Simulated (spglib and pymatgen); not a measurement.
**Cu7As6Se13 structure problem**

```cif
data_As18Cu21Se39
_chemical_formula_sum 'Cu21 As18 Se39'
_space_group_name_H-M_alt 'R3 :H'
_space_group_IT_number 146
_space_group_name_Hall 'R 3'
_cell_length_a 13.66117
_cell_length_b 13.66117
_cell_length_c 11.48224
_cell_angle_alpha 90.000
_cell_angle_beta 90.000
_cell_angle_gamma 120.000
loop_
_atom_site_label
_atom_site_type_symbol
_atom_site_symmetry_multiplicity
_atom_site_Wyckoff_symbol
_atom_site_fract_x
_atom_site_fract_y
_atom_site_fract_z
_atom_site_occupancy
Cu1 Cu 9 b 0.04863 0.15947 0.09537 1
Cu2 Cu 9 b 0.17500 0.13460 0.41230 1
Cu3 Cu 3 a 0.00000 0.00000 0.75390 1
As1 As 9 b 0.38807 0.26523 0.10923 1
As2 As 9 b 0.45063 0.01757 0.07617 1
Se1 Se 9 b 0.24133 0.29887 0.03987 1
Se2 Se 9 b 0.30547 0.07003 0.02223 1
Se3 Se 9 b 0.03850 0.16830 0.31130 1
Se4 Se 9 b 0.16930 0.11700 0.62670 1
Se5 Se 3 a 0.00000 0.00000 0.97000 1
```

Problem. Which lines does a powder of this crystal give with neutron radiation (λ = 1.5401 Å)?

Solution. Simulated powder pattern, neutron, λ = 1.5401 Å (kinematic, ideal powder, no thermal factors, coherent scattering alone; the 30 strongest lines at most, above 1 %, up to 2θ = 90°):

```json
[
 {"2θ (°)": "23.21", "d (Å)": "3.827", "I/Imax (%)": "34", "hkl": "(0003)"},
 {"2θ (°)": "28.25", "d (Å)": "3.155", "I/Imax (%)": "100", "hkl": "(4 -3 -1 1)+(1 3 -4 1)"},
 {"2θ (°)": "41.76", "d (Å)": "2.161", "I/Imax (%)": "66", "hkl": "(4 -3 -1 4)+(1 3 -4 4)"},
 {"2θ (°)": "42.17", "d (Å)": "2.140", "I/Imax (%)": "4.3", "hkl": "(1 4 -5 3)+(5 -4 -1 3)"},
 {"2θ (°)": "44.29", "d (Å)": "2.043", "I/Imax (%)": "6.1", "hkl": "(1 2 -3 5)+(3 -2 -1 5)"},
 {"2θ (°)": "45.97", "d (Å)": "1.972", "I/Imax (%)": "6.0", "hkl": "(5 -2 -3 4)+(3 2 -5 4)"},
 {"2θ (°)": "47.97", "d (Å)": "1.894", "I/Imax (%)": "63", "hkl": "(2 5 -7 0)+(5 2 -7 0)"},
 {"2θ (°)": "48.32", "d (Å)": "1.881", "I/Imax (%)": "26", "hkl": "(3 1 -4 5)+(4 -1 -3 5)"},
 {"2θ (°)": "49.40", "d (Å)": "1.843", "I/Imax (%)": "5.8", "hkl": "(2 -1 -1 6)+(1 1 -2 6)"},
 {"2θ (°)": "52.11", "d (Å)": "1.753", "I/Imax (%)": "5.0", "hkl": "(2 3 -5 5)+(5 -3 -2 5)"},
 {"2θ (°)": "53.94", "d (Å)": "1.698", "I/Imax (%)": "35", "hkl": "(7 -2 -5 3)+(2 5 -7 3)"},
 {"2θ (°)": "55.72", "d (Å)": "1.648", "I/Imax (%)": "5.0", "hkl": "(5 0 -5 5)"},
 {"2θ (°)": "56.60", "d (Å)": "1.624", "I/Imax (%)": "23", "hkl": "(6 2 -8 1)+(8 -2 -6 1)"},
 {"2θ (°)": "57.46", "d (Å)": "1.602", "I/Imax (%)": "4.8", "hkl": "(4 2 -6 5)+(6 -2 -4 5)"},
 {"2θ (°)": "60.01", "d (Å)": "1.540", "I/Imax (%)": "4.8", "hkl": "(3 -1 -2 7)+(2 1 -3 7)"},
 {"2θ (°)": "63.32", "d (Å)": "1.467", "I/Imax (%)": "8.1", "hkl": "(4 -3 -1 7)+(1 3 -4 7)"},
 {"2θ (°)": "65.45", "d (Å)": "1.424", "I/Imax (%)": "24", "hkl": "(6 2 -8 4)+(8 -2 -6 4)"},
 {"2θ (°)": "69.77", "d (Å)": "1.346", "I/Imax (%)": "4.2", "hkl": "(7 -2 -5 6)+(2 5 -7 6)"},
 {"2θ (°)": "70.46", "d (Å)": "1.335", "I/Imax (%)": "11", "hkl": "(8 -6 -2 5)+(2 6 -8 5)"},
 {"2θ (°)": "71.69", "d (Å)": "1.315", "I/Imax (%)": "5.9", "hkl": "(3 1 -4 8)+(4 -1 -3 8)"},
 {"2θ (°)": "75.76", "d (Å)": "1.254", "I/Imax (%)": "4.8", "hkl": "(2 -1 -1 9)+(1 1 -2 9)"},
 {"2θ (°)": "77.29", "d (Å)": "1.233", "I/Imax (%)": "27", "hkl": "(1 9 -10 1)+(11 -5 -6 1)"},
 {"2θ (°)": "78.03", "d (Å)": "1.223", "I/Imax (%)": "5.3", "hkl": "(10 -8 -2 3)+(2 8 -10 3)"},
 {"2θ (°)": "78.86", "d (Å)": "1.212", "I/Imax (%)": "8.4", "hkl": "(1 7 -8 6)+(8 -7 -1 6)"},
 {"2θ (°)": "81.81", "d (Å)": "1.176", "I/Imax (%)": "8.7", "hkl": "(9 -3 -6 6)+(3 6 -9 6)"},
 {"2θ (°)": "83.93", "d (Å)": "1.152", "I/Imax (%)": "8.4", "hkl": "(10 -7 -3 5)+(3 7 -10 5)"},
 {"2θ (°)": "84.64", "d (Å)": "1.144", "I/Imax (%)": "5.2", "hkl": "(4 1 -5 9)+(5 -1 -4 9)"},
 {"2θ (°)": "85.12", "d (Å)": "1.139", "I/Imax (%)": "31", "hkl": "(11 -5 -6 4)+(1 9 -10 4)"},
 {"2θ (°)": "89.50", "d (Å)": "1.094", "I/Imax (%)": "17", "hkl": "(9 3 -12 0)+(3 9 -12 0)"},
 {"2θ (°)": "89.77", "d (Å)": "1.091", "I/Imax (%)": "16", "hkl": "(10 -1 -9 5)+(5 6 -11 5)"}
]
```

Coordinates from mp-540665 of the Materials Project (computed, not measured). By spglib and pymatgen, symprec 0.01 Å.
